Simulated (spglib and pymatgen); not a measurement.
```
ErBi
1.0
    0.00000     3.13049     3.13049
    3.13049     0.00000     3.13049
    3.13049     3.13049     0.00000
Er Bi
1 1
Cartesian
  3.13049   3.13049   3.13049
  0.00000   0.00000   0.00000
```

**Question.** Compute the reciprocal basis b1, b2, b3 (a_i·b_j = 2π δ_ij).

**Answer.** rows in 1/Å:
```
-1.0035   1.0035   1.0035
 1.0035  -1.0035   1.0035
 1.0035   1.0035  -1.0035
```

Zone volume 4.043 Å⁻³.

**Question.** How many irreducible k-points remain of a Γ-centred 12×12×12 mesh, with time reversal?

**Answer.** 72 of 1728.

Coordinates from mp-23245 of the Materials Project (computed, not measured). Analysis: spglib and pymatgen, 0.01 Å.
